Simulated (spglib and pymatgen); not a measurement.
Space group P6₃/mmc (No. 194); a = 5.529 Å, b = 5.529 Å, c = 4.397 Å, α = 90.00°, β = 90.00°, γ = 120.00°

| atom | site | symmetry | x | y | z |
|---|---|---|---|---|---|
| Os | 6h | mm2 | 0.1664 | 0.3327 | 0.2500 |
| W | 2d | -6m2 | 0.6667 | 0.3333 | 0.2500 |

In the conventional cell, repeated periodically, the W atom at (0.6667, 0.3333, 0.2500) of the first cell is replaced by Sc; no atom relaxes.

### Question
Which space group has the crystal after this change?

### Answer
Hexagonal, point group -6m2 (order 12, from 24), Pearson symbol hP8. (No energy is implied.) Sites in one of the equivalent settings:

Space group P-6m2 (No. 187); a = b = 5.5285 Å, c = 4.3971 Å, α = β = 90.00°, γ = 120.00°

```json
[
 {"atom": "Os", "site": "3j", "symmetry": "mm2", "x": "0.1664", "y": "0.3327", "z": "0.0000"},
 {"atom": "Os", "site": "3k", "symmetry": "mm2", "x": "0.3327", "y": "0.1664", "z": "0.5000"},
 {"atom": "W", "site": "1d", "symmetry": "-6m2", "x": "0.3333", "y": "0.6667", "z": "0.5000"},
 {"atom": "Sc", "site": "1e", "symmetry": "-6m2", "x": "0.6667", "y": "0.3333", "z": "0.0000"}
]
```

Structure: Materials Project mp-1186374, relaxed with DFT. By spglib and pymatgen, symprec 0.01 Å.
